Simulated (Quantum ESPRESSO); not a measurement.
Field gradients of Cs$_{2}$RbAlCl$_{6}$ from the PAW reconstruction of the field gradient on a scalar-relativistic PBE ground state (a modified build of Quantum ESPRESSO, JTH datasets). The input of pw.x:

```
&CONTROL
  calculation = 'scf'
  prefix = 'x'
  pseudo_dir = './pseudo'
  outdir = './out'
  tprnfor = .true.
/
&SYSTEM
  ibrav = 0
  nat = 10
  ntyp = 4
  ecutwfc = 50
  ecutrho = 200
  occupations = 'fixed'
  nbnd = 40
/
&ELECTRONS
  conv_thr = 1e-11
/
ATOMIC_SPECIES
Cs 132.905 Cs.GGA_PBE-JTH.UPF
Rb 85.468 Rb.GGA_PBE-JTH.UPF
Al 26.982 Al.GGA_PBE-JTH.UPF
Cl 35.450 Cl.GGA_PBE-JTH.UPF
CELL_PARAMETERS angstrom
    0.000000000000     5.498425000000     5.498425000000
    5.498425000000     0.000000000000     5.498425000000
    5.498425000000     5.498425000000     0.000000000000
ATOMIC_POSITIONS crystal
Cs     0.750000000000     0.750000000000     0.750000000000
Cs     0.250000000000     0.250000000000     0.250000000000
Rb     0.500000000000     0.500000000000     0.500000000000
Al     0.000000000000     0.000000000000    -0.000000000000
Cl     0.786100000000     0.213900000000     0.213900000000
Cl     0.213900000000     0.786100000000     0.786100000000
Cl     0.213900000000     0.786100000000     0.213900000000
Cl     0.786100000000     0.213900000000     0.786100000000
Cl     0.213900000000     0.213900000000     0.786100000000
Cl     0.786100000000     0.786100000000     0.213900000000
K_POINTS automatic
4 4 4 0 0 0
```
Geometry: a computed entry of the Materials Project; it was not checked against measured cells. It is Cs2RbAlCl6 in Fm-3m; whether this form has been observed was not checked. Stability against distortions was not tested.

Vzz is the sum of three terms, each taken along its main axis: the smooth valence density, the ions (nucleus and frozen core) with the augmentation charges of all other spheres, and the all-electron minus smooth density in the atom's own sphere. The split hangs on the datasets.  Cores are frozen. Against all-electron runs on small test molecules, this scheme's |Vzz| missed by −3 to −9 % on Cl.

```csv
site,smooth valence density,ions and other spheres,own sphere,Vzz (a.u.)
"Cl (atoms 5, 6, 7, 8, 9, 10)",-0.090,0.165,[?],[?]
```

**Question.** Complete the blanks.

**Answer.** 
- Cl (atoms 5, 6, 7, 8, 9, 10), own sphere: 1.020
- Cl (atoms 5, 6, 7, 8, 9, 10), Vzz (a.u.): 1.095
